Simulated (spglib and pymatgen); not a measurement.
Mg6VH16: a form to analyse

```cif
data_H64Mg24V4
_chemical_formula_sum 'Mg24 V4 H64'
_space_group_name_H-M_alt 'Fm-3m'
_space_group_IT_number 225
_space_group_name_Hall '-F 4 2 3'
_cell_length_a 9.39358
_cell_length_b 9.39358
_cell_length_c 9.39358
_cell_angle_alpha 90.000
_cell_angle_beta 90.000
_cell_angle_gamma 90.000
loop_
_atom_site_label
_atom_site_type_symbol
_atom_site_symmetry_multiplicity
_atom_site_Wyckoff_symbol
_atom_site_fract_x
_atom_site_fract_y
_atom_site_fract_z
_atom_site_occupancy
Mg1 Mg 24 d 0.00000 0.25000 0.25000 1
V1 V 4 a 0.00000 0.00000 0.00000 1
H1 H 32 f 0.10936 0.10936 0.10936 1
H2 H 32 f 0.35591 0.35591 0.35591 1
```

Problem. Compute the powder pattern for neutron radiation (λ = 1.5401 Å).

Solution. Simulated powder pattern, neutron, λ = 1.5401 Å (kinematic, ideal powder, no thermal factors, coherent scattering alone; the 30 strongest lines at most, above 1 %, up to 2θ = 90°):

```tsv
2θ (°)	I/Imax (%)	hkl
16.33	4.7	(111)
18.87	5.0	(200)
26.81	10	(220)
33.00	24	(222)
38.28	100	(400)
41.87	4.4	(331)
43.01	6.4	(420)
47.36	2.7	(422)
50.42	12	(511)+(333)
55.26	4.3	(440)
58.02	3.2	(531)
58.93	4.2	(442)+(600)
65.88	22	(622)
69.21	40	(444)
71.67	10	(551)+(711)
72.48	1.6	(640)
75.68	12	(642)
78.05	12	(731)+(553)
84.29	9.3	(733)
85.06	4.6	(644)+(820)
88.15	11	(660)+(822)
```

Structure: Materials Project mp-1191096, relaxed with DFT. Worked out with spglib and pymatgen to 0.01 Å.
